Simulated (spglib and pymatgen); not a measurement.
```cif
data_B32Ce8Ni8
_chemical_formula_sum 'Ce8 Ni8 B32'
_space_group_name_H-M_alt 'I4/mmm'
_space_group_IT_number 139
_space_group_name_Hall '-I 4 2'
_cell_length_a 7.61371
_cell_length_b 7.61371
_cell_length_c 8.57382
_cell_angle_alpha 90.000
_cell_angle_beta 90.000
_cell_angle_gamma 90.000
loop_
_atom_site_label
_atom_site_type_symbol
_atom_site_symmetry_multiplicity
_atom_site_Wyckoff_symbol
_atom_site_fract_x
_atom_site_fract_y
_atom_site_fract_z
_atom_site_occupancy
Ce1 Ce 4 e 0.00000 0.00000 0.20056 1
Ce2 Ce 4 d 0.00000 0.50000 0.25000 1
Ni1 Ni 8 j 0.00000 0.22833 0.50000 1
B1 B 16 l 0.11136 0.27442 0.00000 1
B2 B 16 m 0.26577 0.26577 0.15267 1
```

**Question.** List the strongest reflections for Cu Kα radiation (λ = 1.54184 Å).

**Answer.** Simulated powder pattern, Cu Kα, λ = 1.54184 Å (kinematic, ideal powder, no thermal factors, no anomalous dispersion; the 30 strongest lines at most, above 1 %, up to 2θ = 90°):

| 2θ (°) | I/Imax (%) | hkl |
|---|---|---|
| 20.72 | 6.9 | (002) |
| 23.37 | 65 | (200) |
| 28.20 | 24 | (211) |
| 31.43 | 76 | (202) |
| 33.28 | 16 | (220) |
| 33.49 | 31 | (103) |
| 39.53 | 100 | (222) |
| 41.24 | 5.8 | (213) |
| 42.16 | 14 | (004) |
| 44.17 | 17 | (321) |
| 47.78 | 33 | (400) |
| 47.94 | 9.4 | (303) |
| 48.76 | 13 | (204) |
| 52.61 | 5.6 | (402) |
| 53.85 | 17 | (420) |
| 57.57 | 4.6 | (314) |
| 58.32 | 23 | (422) |
| 59.61 | 10.0 | (413) |
| 60.45 | 12 | (215) |
| 65.59 | 11 | (404) |
| 67.86 | 4.8 | (116) |
| 69.89 | 8.8 | (440) |
| 70.01 | 12 | (433)+(503) |
| 70.66 | 10 | (424) |
| 70.78 | 12 | (325) |
| 77.71 | 5.0 | (316) |
| 78.63 | 4.9 | (602) |
| 83.39 | 19 | (622) |
| 85.12 | 4.4 | (444) |
| 89.21 | 4.7 | (543) |

Coordinates from mp-1191074 of the Materials Project (computed, not measured). Analysis: spglib and pymatgen, 0.01 Å.
